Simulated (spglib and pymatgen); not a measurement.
**RbLuSe₂ in R-3m**

Space group R-3m, hexagonal axes (No. 166); a = b = 4.136 Å, c = 23.772 Å, α = β = 90.00°, γ = 120.00°

```
atom  site  symmetry       x       y       z
----  ----  --------  ------  ------  ------
Rb      3a       -3m  0.0000  0.0000  0.0000
Lu      3b       -3m  0.0000  0.0000  0.5000
Se      6c        3m  0.0000  0.0000  0.2305
```

### Question
List all atoms of the conventional cell.

### Answer
12 atoms, in fractional coordinates:

```json
[
 {"atom": "Rb", "x": "0.0000", "y": "0.0000", "z": "0.0000"},
 {"atom": "Rb", "x": "0.3333", "y": "0.6667", "z": "0.6667"},
 {"atom": "Rb", "x": "0.6667", "y": "0.3333", "z": "0.3333"},
 {"atom": "Lu", "x": "0.0000", "y": "0.0000", "z": "0.5000"},
 {"atom": "Lu", "x": "0.3333", "y": "0.6667", "z": "0.1667"},
 {"atom": "Lu", "x": "0.6667", "y": "0.3333", "z": "0.8333"},
 {"atom": "Se", "x": "0.0000", "y": "0.0000", "z": "0.2305"},
 {"atom": "Se", "x": "0.0000", "y": "0.0000", "z": "0.7695"},
 {"atom": "Se", "x": "0.3333", "y": "0.6667", "z": "0.4362"},
 {"atom": "Se", "x": "0.3333", "y": "0.6667", "z": "0.8972"},
 {"atom": "Se", "x": "0.6667", "y": "0.3333", "z": "0.1028"},
 {"atom": "Se", "x": "0.6667", "y": "0.3333", "z": "0.5638"}
]
```

The structure is the DFT-relaxed one (GGA, GGA+U or r2SCAN) of Materials Project entry mp-10785. Analysis: spglib and pymatgen, 0.01 Å.
